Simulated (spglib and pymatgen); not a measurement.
Simulated powder pattern, Cu Kα, λ = 1.54184 Å (kinematic, ideal powder, no thermal factors, no anomalous dispersion; the 14 strongest lines at most, above 1 %, up to 2θ = 90°):

```tsv
2θ (°)	I/Imax (%)
15.81	57
18.70	68
21.45	100
25.68	92
25.85	28
31.96	33
33.52	51
33.70	59
38.71	37
40.78	39
42.70	67
43.21	30
47.04	50
52.77	37
```

Task: Pick the candidate that matches the pattern.
A) Zr4(B5Ir4)3, P-1 (No. 2), a = 3.5384 Å, b = 7.5485 Å, c = 13.0878 Å, α = 90.06°, β = 90.03°, γ = 90.01°
B) Sc5P12Ir19, P-62m (No. 189), a = b = 12.5691 Å, c = 3.8960 Å, α = β = 90.00°, γ = 120.00°
C) Sc(BRu)4, I4₁/acd, origin choice 1 (No. 142), a = b = 7.3899 Å, c = 14.9889 Å, α = β = γ = 90.00°
D) Sc2B6Ir, Pbam (No. 55), a = 8.9154 Å, b = 11.2104 Å, c = 3.4694 Å, α = β = γ = 90.00°

Result: D, Sc2B6Ir, Pbam (No. 55), a = 8.9154 Å, b = 11.2104 Å, c = 3.4694 Å, α = β = γ = 90.00°

Other candidates: Zr4(B5Ir4)3, DFT-relaxed, Materials Project mp-1215396; Sc5P12Ir19, DFT-relaxed, Materials Project mp-1219419; Sc(BRu)4, DFT-relaxed, Materials Project mp-1200617.

Structure: Materials Project mp-1209019, relaxed with DFT. Analysis: spglib and pymatgen, 0.01 Å.
